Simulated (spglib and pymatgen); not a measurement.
Space group Pnma (No. 62); a = 5.7339 Å, b = 3.3941 Å, c = 10.7895 Å, α = 90.00°, β = 90.00°, γ = 90.00°

```tsv
atom	site	symmetry	x	y	z
Tb	4c	.m.	0.0858	0.2500	0.1374
W	4c	.m.	0.0960	0.7500	0.3890
C	4c	.m.	0.1598	0.2500	0.7528
C	4c	.m.	0.2193	0.2500	0.4818
```

**Question.** List the strongest reflections for neutron radiation (λ = 1.5401 Å).

**Answer.** Simulated powder pattern, neutron, λ = 1.5401 Å (kinematic, ideal powder, no thermal factors, coherent scattering alone; the 30 strongest lines at most, above 1 %, up to 2θ = 90°):

| 2θ (°) | d (Å) | I/Imax (%) | hkl |
|---|---|---|---|
| 29.28 | 3.047 | 16 | (103) |
| 34.89 | 2.568 | 99 | (112) |
| 36.35 | 2.468 | 35 | (013) |
| 39.71 | 2.267 | 100 | (113) |
| 40.18 | 2.242 | 81 | (203) |
| 41.17 | 2.190 | 42 | (210) |
| 44.60 | 2.029 | 19 | (212) |
| 46.15 | 1.965 | 55 | (204) |
| 48.62 | 1.871 | 12 | (213) |
| 50.03 | 1.821 | 18 | (015) |
| 52.68 | 1.736 | 41 | (115) |
| 53.06 | 1.724 | 37 | (205) |
| 53.86 | 1.700 | 19 | (214) |
| 53.97 | 1.697 | 79 | (020) |
| 55.79 | 1.646 | 89 | (311) |
| 60.38 | 1.531 | 43 | (116) |
| 65.63 | 1.421 | 23 | (401) |
| 66.55 | 1.403 | 37 | (017) |
| 67.54 | 1.385 | 14 | (402) |
| 69.38 | 1.353 | 67 | (223) |
| 69.63 | 1.349 | 34 | (008) |
| 73.68 | 1.284 | 54 | (224) |
| 75.31 | 1.261 | 12 | (217) |
| 79.09 | 1.209 | 42 | (225) |
| 80.97 | 1.186 | 40 | (414) |
| 84.22 | 1.148 | 23 | (218) |
| 85.80 | 1.131 | 36 | (317) |
| 86.26 | 1.126 | 23 | (415) |
| 88.66 | 1.102 | 18 | (308) |
| 89.95 | 1.089 | 32 | (421) |

Structure: Materials Project mp-1190096, relaxed with DFT. Analysis: spglib and pymatgen, 0.01 Å.
